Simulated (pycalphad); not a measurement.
All values are pycalphad results on the COST 507 light-alloy database (1999) (1 atm), not direct measurements. The data set is of 1999 and partly superseded. The system is extrapolated from its subsystems; higher-order compounds may be missing. Amounts are mole fractions of atoms.

### Question
Give the equilibrium state of Mg-1.134Fe-1.007Cu (wt.%) at 827 °C.

### Answer
```
T = 1100.00 K, P = 101325 Pa, N = 1 mol of atoms
G = -55160 J/mol, H = 32219 J/mol, S = 79.44 J/(mol K)  (SER reference)
chemical potentials (J/mol): Mg -54917, Fe -49236, Cu -124690
phase             fraction      x(Mg)      x(Fe)      x(Cu)
LIQUID              0.9954     0.9957   0.000429     0.0039
BCC_A2              0.0046    0.00044     0.9996   5.03e-06
```

### Question
Give the equilibrium state of Mg-1.134Fe-1.007Cu (wt.%) at 327 °C.

### Answer
hcp, fraction 0.983, with <0.01 Fe, 0.01 Cu wt.%; CUMG2, fraction 0.012, with no Fe, 56.7 Cu wt.%; bcc, fraction 0.005, with >99.99 Fe, <0.01 Cu wt.%.

Database names, with the compositions (at.%) that they take in these runs: CUMG2: Mg 67 Cu 33. BCC_A2 is bcc. An entry "none" or "no" means that the model of the phase leaves that element out.
